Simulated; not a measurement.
# Bands, cutoff and cost in G0W0 for SnH2C (chair-type functionalised monolayer), part 2 of 2

Wanted: a G0W0 gap for SnH2C (chair-type functionalised monolayer) that is converged in bands and cutoff, or an estimate of the limit.

G0W0 on PBE, plane waves, PAW; PAW set soft_1. Known limits of the many-body steps: not at the basis limit; coarse mesh for a sheet; no spin-orbit coupling.

So far. Step 4 (659 empty bands, screening to 90 eV): Against the run with 6×6×1 mesh, 306 empty bands, screening to 54 eV, PAW set soft_1 files, the gap moves by +0.15 eV.

### 5. Changing the k mesh: 3×3×1 mesh, 306 empty bands, screening to 54 eV, PAW set soft_1 files

A second mesh at equal bands and cutoff isolates the sampling error. Bands and cutoff differ from the step before, so it is read against an earlier run that matches them.

input.yaml reads:

```yaml
crystal:
  lattice:
    - [3.6052135561, 0.0, 0.0]
    - [-1.8026067781, 3.1222065257, 0.0]
    - [0.0, 0.0, 30.2]
  atoms:
    - { symbol: C, position: [0.3333333333, 0.6666666667, 0.5214790811] }
    - { symbol: Sn, position: [0.6666666667, 0.3333333333, 0.4994250545] }
    - { symbol: H, position: [0.3333333333, 0.6666666667, 0.5579564169] }
    - { symbol: H, position: [0.6666666667, 0.3333333333, 0.4420435831] }
  periodic: [true, true, false]
kpoints:
  mp_grid: { grid: [3, 3, 1] }
hamiltonian:
  xc: pbe
  pseudopotentials: { kind: paw, paw: { folder: soft_1 } }
scf:
  occupations: { method: fixed }
gw:
  n_empty_bands: 306
  ecut_chi: 54.0
  qp_bands: [v2, c2]
  qp_kpoints: band_edges
  screening: { model: contour_deformation }
```

The run is started by

```sh
dft run input.yaml --threads 4 --pin off --max-ram 17510MiB --backend cpu --events-out ev --progress --plain --runs-dir out
```

Numbers of over 12 decimals in the logs are rounded to 6 here.

The program printed:

```text
[...]
Crystal: 4 atoms, lattice volume = 339.938 Å³
Basis set: ecut = 420 eV, 6557 PW (Γ)
Bands: 14, of which v1, the nominal top of the filled ones, is band 10 counted from 1 (9 counted from 0)
Symmetry: 6 space group operations
[...]
k-points: 3 of 9 (time reversal used)
[...]
0    11     -2.6921    -7.7838    -3.5390   -12.0378  0.7450    -1.9531    -1.9771  root
     0    12     -1.0598    -1.9983    -1.7164    -3.9345  0.8361    -0.8377    -0.8400  root
     1     9     -7.1104   -16.5679     2.8324   -12.9388  0.7126    -7.9394    -7.9071  root
     1    10     -6.0326   -17.7204     2.6247   -14.7557  0.7071    -6.3777    -6.3726  root
     1    11     -1.4290    -6.8892    -3.7024   -11.2039  0.7450    -0.7993    -0.8167  root
     1    12      0.0543    -4.8855    -3.1941    -8.7216  0.7666     0.7155     0.6964  root
[key lines of the parts left out:]
SCF converged after 9 iterations
Free energy (F): -6305.391227 eV
Fermi energy:    -4.793996 eV
```

Elapsed: 29 s, on 4 threads of Arm Neoverse V1, shared host; peak memory 2 GiB; 1.8 min of CPU time.

This step gave:

- bands summed: 316
- plane waves in the screening matrix: 301
- G0W0 gap on the mesh: 3.014 eV
- k of the valence top: 0, 0, 0
- k of the conduction bottom: 0, 0, 0
- starting gap on the mesh: 2.102 eV
- least direct G0W0 gap on the computed points: 3.014 eV

Against the run with 6×6×1 mesh, 306 empty bands, screening to 54 eV, PAW set soft_1 files, the gap moves by −0.51 eV, while the start moved by −0.06 eV.

### 6. Changing the k mesh: 9×9×1 mesh, 306 empty bands, screening to 54 eV, PAW set soft_1 files

Changes to input.yaml since step 5:

```diff
@@ -12,3 +12,3 @@
 kpoints:
-  mp_grid: { grid: [3, 3, 1] }
+  mp_grid: { grid: [9, 9, 1] }
 hamiltonian:
```

The program printed:

```text
[...]
Crystal: 4 atoms, lattice volume = 339.938 Å³
Basis set: ecut = 420 eV, 6557 PW (Γ)
Bands: 14, of which v1, the nominal top of the filled ones, is band 10 counted from 1 (9 counted from 0)
Symmetry: 6 space group operations
[...]
k-points: 12 of 81 (time reversal used)
[...]
1    12     -0.8563    -2.8867    -1.6231    -5.0859  0.8713    -0.2743    -0.2802  root
[...]
4     9     -7.2249   -16.5408     2.4726   -12.8584  0.7558    -8.4832    -8.4347  root
     4    10     -6.4219   -17.2901     2.0761   -14.5584  0.7563    -7.0883    -7.0774  root
     4    11     -1.6162    -7.6444    -3.1267   -11.7321  0.7998    -0.6332    -0.6552  root
     4    12     -0.0787    -5.8514    -3.2269   -10.1873  0.8013     1.0654     1.0303  root
[key lines of the parts left out:]
SCF converged after 9 iterations
Free energy (F): -6305.634781 eV
Fermi energy:    -4.916422 eV
```

Run time: 4.8 min. Hardware: 4 threads; peak memory 2.6 GiB.

This step gave:

| Quantity | Value |
| --- | --- |
| bands summed | 316 |
| plane waves in the screening matrix | 301 |
| G0W0 gap on the mesh | 3.578 eV |
| k of the valence top | 0, 0, 0 |
| k of the conduction bottom | 0, 0, 0 |
| starting gap on the mesh | 2.163 eV |
| least direct G0W0 gap on the computed points | 3.578 eV |

Against the run with 3×3×1 mesh, 306 empty bands, screening to 54 eV, PAW set soft_1 files, the gap moves by +0.56 eV, while the start moved by +0.06 eV.

### 7. Side by side

Times are wall times on 4 threads of Arm Neoverse V1, shared host, good to a factor of about two.

```tsv
mesh	files	frequency	bands summed	cutoff (eV)	start (eV)	G0W0 (eV)	time	host memory (GiB)
6×6×1	PAW set soft_1	contour deformation	118	27	2.159	3.313	22 s	1.0
6×6×1	PAW set soft_1	contour deformation	316	54	2.159	3.520	99 s	2.7
6×6×1	PAW set soft_1	contour deformation	669	90	2.159	3.673	8.1 min	7.6
3×3×1	PAW set soft_1	contour deformation	316	54	2.102	3.014	29 s	2.0
9×9×1	PAW set soft_1	contour deformation	316	54	2.163	3.578	4.8 min	2.6
```

How the two edges are built up, in eV (the quasiparticle level is the starting level plus Σx plus Σc less Vxc):

```tsv
run	edge	start	Σx	Σc	Vxc	Z	QP
118 bands	valence top	-4.91	-17.83	2.05	-15.75	0.76	-4.93
118 bands	conduction bottom	-2.75	-8.28	-2.69	-12.11	0.80	-1.62
316 bands	valence top	-4.91	-17.83	1.67	-15.75	0.76	-5.32
316 bands	conduction bottom	-2.75	-8.28	-2.87	-12.11	0.79	-1.80
669 bands	valence top	-4.91	-17.83	1.35	-15.75	0.75	-5.63
669 bands	conduction bottom	-2.75	-8.28	-3.03	-12.11	0.79	-1.96
```

### 8. Outcome

* 118 bands, 27 eV: 3.313 eV
* 316 bands, 54 eV: 3.520 eV
* 669 bands, 90 eV: 3.673 eV
* estimated limit in bands and cutoff: 3.81 eV
* mesh and start: 6×6×1, PBE

**Reading.** A line in one over the bands through the two highest rungs gives 3.81 eV, +0.14 eV from the top rung; the pair below gives 3.64 eV, so the estimate is still climbing. The rungs stand 0.50 eV (118 bands), 0.29 eV (316 bands) and 0.14 eV (669 bands) from it. From 118 to 669 bands the gap moves by +0.36 eV while the time grows 22-fold. Σc changes by −0.70 eV at the valence top and −0.34 eV at the conduction bottom, so the valence edge carries most of the change. On the 3×3×1 mesh in place of 6×6×1 the gap differs by −0.51 eV, of which −0.06 eV is already in the start. On the 9×9×1 mesh in place of 6×6×1 the gap differs by +0.06 eV, of which +0.004 eV is already in the start. The mesh in the plane is coarse for a sheet; gap and any exciton binding can still move on denser ones. The many-body steps are scalar-relativistic: spin-orbit coupling is not in them.

[Paths, hosts, dates, memory and timing lines, banners, echoed tables and standing remarks are left out of the program output.]

[Logs are printed without paths, hosts, clocks, repeated set-up lines and the standing remarks that a program may print on its own settings, such as how far it seeks lower states.]

[Runs of the session that timed out or met a known fault of the program may be left out.]

[Cells called generated may have been cut or substituted from an entry of the Crystallography Open Database or the Materials Project.]

[Hosts, paths, dates, database ids (printed as entryN), source tags and the programs' standing remarks are cut or masked in the printed files.]
